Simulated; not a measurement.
The structure below was handed to an optimiser as a first guess. C3Ti3, start arrangement: zigzag chain, atoms in the order Ti-C-Ti-C-Ti-C.

```xyz
6

Ti    -0.6057     0.0000    -5.2700
C      0.6057     0.0000    -3.1620
Ti    -0.6057     0.0000    -1.0540
C      0.6057     0.0000     1.0540
Ti    -0.6057     0.0000     3.1620
C      0.6057     0.0000     5.2700
```
Charge 0, spin multiplicity 1.

Task: What does the optimisation end at, by PBE0-D3(BJ)/def2-TZVP, restricted?

Result: After 50 energy evaluations the energy has fallen by 1820.0 kJ/mol and the atoms rearrange to a network that is three-dimensional, 11 bonds (1 C with 2 neighbours, 1 C with 3 neighbours, 1 C with 4 neighbours, 2 Ti with 4 neighbours, 1 Ti with 5 neighbours). Against the start: Newly counted as bonds: Ti1–Ti3 (4.22 → 2.58 Å), Ti1–C4 (6.44 → 2.14 Å), Ti1–Ti5 (8.43 → 2.68 Å), Ti1–C6 (10.61 → 2.09 Å), Ti3–Ti5 (4.22 → 2.90 Å), C4–C6 (4.22 → 1.40 Å). The end point (C1): minimum.

Final geometry:
```xyz
6

Ti     0.1913    -1.0014    -0.8432
C      0.1570     0.4813    -1.9514
Ti    -0.1885     1.5368    -0.5480
C      0.5407     0.3547     0.7708
Ti    -1.2220    -0.3990     1.3503
C      0.5214    -0.9722     1.2216
```

Another start of this set ends 27.96 kJ/mol lower at this level (three-dimensional, 12 bonds (2 C with 3 neighbours, 1 C with 5 neighbours, 2 Ti with 4 neighbours, 1 Ti with 5 neighbours); Cs). The run left the plane of its flat start without a push: numerical noise or an electronic solution of lower symmetry broke it. The multiplicity was held at 1; other spin states were not compared, and one may lie lower. Bonds are judged by distance (1.2 times the sum of covalent radii, 1.32 for bridging hydrogen, 1.5 where pieces are held stiffly; atoms across a flat four-ring of two O, N, S or halogen bridges, and doubly bridged s-block atoms, are not joined).
